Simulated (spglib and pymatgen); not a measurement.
# Lu₃Ge₄ in Cmcm

Space group Cmcm (No. 63); a = 3.9618 Å, b = 10.4078 Å, c = 13.9918 Å, α = β = γ = 90.00°

```csv
atom,site,symmetry,x,y,z
Lu,8f,m..,0.0000,0.3326,0.0968
Lu,4c,m2m,0.0000,0.0509,0.2500
Ge,8f,m..,0.0000,0.6225,0.1087
Ge,4c,m2m,0.0000,0.2189,0.7500
Ge,4a,2/m..,0.0000,0.0000,0.0000
```

All Lu atoms are moved by 0.15 Å along [100], the rest is kept.

Problem. Which space group has the crystal after this change?

Solution. Orthorhombic, point group mm2 (order 4, from 8), Pearson symbol oS28. Geometry alone; nothing is said of energy. Sites in one of the equivalent settings:

Space group Ama2 (No. 40); a = 13.9918 Å, b = 10.4078 Å, c = 3.9618 Å, α = β = γ = 90.00°

```
atom  site  symmetry       x       y       z
----  ----  --------  ------  ------  ------
Lu      8c         1  0.0968  0.1674  0.5379
Lu      4b       m..  0.7500  0.0509  0.0379
Ge      8c         1  0.1087  0.3775  0.0000
Ge      4b       m..  0.2500  0.2189  0.0000
Ge      4a       ..2  0.0000  0.0000  0.0000
```

Structure: Materials Project mp-1104514, relaxed with DFT. Worked out with spglib and pymatgen to 0.01 Å.
